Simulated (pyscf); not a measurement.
PySCF, gas phase, ωB97X-D3(BJ)/def2-SVP geometries. MP2 and CC: frozen core, UHF for open shells. ΔMP2 is the change of the MP2 total energy from the triple- to the quadruple-zeta basis.

For the elementary gas-phase step `[F][C]#[C][F]` + `[H]` [doublet] -> `[FH]` + `[C]#[C][F]` [doublet] (doublet surface; C–F broken, F–H formed), what barrier and reaction energy does CCSD(T)/def2-TZVPP + ΔMP2(QZVPP) give, measured from the separated reactants?

ΔE‡ = 1.78 eV, ΔE = -0.59 eV. Zero-point energy shifts the barrier by -0.01 eV. It is an atom transfer, with an imaginary mode of 2087i cm⁻¹. On the product side the descent ends in a complex (not fully relaxed), 0.18 eV under the separated species and 2.41 eV under the saddle at ωB97X-D3(BJ)/def2-TZVP. One saddle was located; it need not be the lowest between these sides. The angle at the transferred F is 156°. The CCSD(T) − MP2 part came from the unnamed code, without density fitting, on the same reference. A UHF reference is spin-contaminated (<S²> up to 1.01), which harms MP2 most.
